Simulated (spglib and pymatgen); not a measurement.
CsSc3(CuTe3)2 structure problem

Space group C2/m (No. 12); a = 17.903 Å, b = 4.157 Å, c = 10.401 Å, α = 90.00°, β = 113.01°, γ = 90.00°

```csv
atom,site,symmetry,x,y,z
Cs,2a,2/m,0.0000,0.0000,0.0000
Sc,4i,m,0.2883,0.0000,0.3617
Sc,2c,2/m,0.5000,0.5000,0.5000
Cu,4i,m,0.2771,0.0000,0.0821
Te,4i,m,0.4285,0.0000,0.2902
Te,4i,m,0.1402,0.0000,0.4209
Te,4i,m,0.2027,0.5000,0.1458
```

Problem. Compute the powder pattern for Cu Kα radiation (λ = 1.54184 Å).

Solution. Simulated powder pattern, Cu Kα, λ = 1.54184 Å (kinematic, ideal powder, no thermal factors, no anomalous dispersion; the 30 strongest lines at most, above 1 %, up to 2θ = 90°):

```tsv
2θ (°)	d (Å)	I/Imax (%)	hkl
10.74	8.240	14	(200)
11.10	7.973	9.5	(-2 0 1)
24.77	3.594	8.1	(111)
25.70	3.467	46	(-2 0 3)
26.29	3.389	100	(-3 1 1)
26.69	3.340	55	(401)
26.90	3.315	9.1	(310)
30.32	2.948	100	(112)
30.55	2.927	47	(-6 0 2)+(311)
42.94	2.106	61	(-5 1 4)
43.29	2.090	29	(204)
43.54	2.079	31	(020)
44.21	2.048	55	(710)
50.80	1.797	21	(-1 1 5)
51.24	1.783	14	(-2 2 3)
51.76	1.766	13	(-9 1 3)
51.81	1.765	17	(421)
51.92	1.761	11	(513)
52.81	1.734	10	(-4 0 6)
54.12	1.695	17	(-6 2 2)
54.99	1.670	8.7	(802)
63.08	1.474	19	(224)
63.58	1.463	8.2	(-12 0 4)+(206)
70.77	1.331	8.4	(-4 2 6)
71.40	1.321	9.1	(316)
71.76	1.315	8.1	(132)
78.28	1.221	8.7	(-3 1 8)
79.52	1.205	9.6	(-5 3 4)
80.22	1.197	8.3	(-12 2 4)+(226)
80.41	1.194	9.2	(730)
```

Structure: Materials Project mp-607477, relaxed with DFT. Worked out with spglib and pymatgen to 0.01 Å.
